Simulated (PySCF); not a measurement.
Gas-phase reaction: 3 H2 + 3 SnF2 → 2 SnHF3 + SnH4

Method: PySCF energies plus ideal-gas RRHO corrections (1 bar). † marks an energy on the PBE0/def2-TZVP geometry and frequencies. MP2 and CCSD(T) freeze the core. All species are closed-shell singlets. B3LYP is the form with VWN-RPA correlation. Sn: scalar-relativistic def2 core potential, no spin-orbit coupling. SnHF3: computed as isolated molecules; such fragments, hydroxides, amides, oligomers or adducts are transient or little studied in the gas. MP2 isn't extrapolated to the basis-set limit. CCSD(T) isn't extrapolated to the basis-set limit.

```
level                ΔH°(298 K), kJ
-------------------  --------------
B3LYP/def2-TZVP†                221
CCSD(T)/def2-SVP†                88
CCSD(T)/def2-TZVPP†             113
HF/def2-TZVP†            (withheld)
MP2/def2-TZVPP†          (withheld)
PBE0/def2-QZVP†          (withheld)
PBE0/def2-SVP†                  115
ωB97X-V/def2-TZVP†       (withheld)
```

Task: Some entries are withheld; supply them.

Result: 
- HF/def2-TZVP†, ΔH°(298 K), kJ: 85
- MP2/def2-TZVPP†, ΔH°(298 K), kJ: 153
- PBE0/def2-QZVP†, ΔH°(298 K), kJ: 136
- ωB97X-V/def2-TZVP†, ΔH°(298 K), kJ: 112
